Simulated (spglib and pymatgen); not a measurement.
**Fe3Pt in Pm-3m**

Space group Pm-3m (No. 221); a = b = c = 3.751 Å, α = β = γ = 90.00°

```
atom  site  symmetry       x       y       z
----  ----  --------  ------  ------  ------
Fe      3c    4/mm.m  0.0000  0.5000  0.5000
Pt      1a      m-3m  0.0000  0.0000  0.0000
```

How many optical modes are there at Γ, of which symmetry, and which show in IR and Raman spectra?

Point group m-3m, 4 atoms in the primitive cell, 12 modes. Γ = 3T1u + T2u. Acoustic: T1u. IR active: 2T1u. Raman active: none. Silent: T2u. (Labels as in phonopy's character tables, standard setting.)

Can this crystal be polar, piezoelectric or chiral, and how many independent tensor components has it?


| Quantity | Result |
|---|---|
| Point group | m-3m |
| Centre of inversion | yes |
| Chiral (Sohncke) group | no |
| Spontaneous polarisation | forbidden |
| Dielectric tensor | 1 independent; non-zero ε11, ε22, ε33 |
| Piezoelectric tensor | all zero |
| Elastic tensor | 3 independent; non-zero C11, C12, C13, C22, C23, C33, C44, C55, C66 |

(Cartesian frame: a along x, b in the xy plane; Voigt indices.)

Structure: Materials Project mp-1649, relaxed with DFT. Analysis: spglib and pymatgen, 0.01 Å.
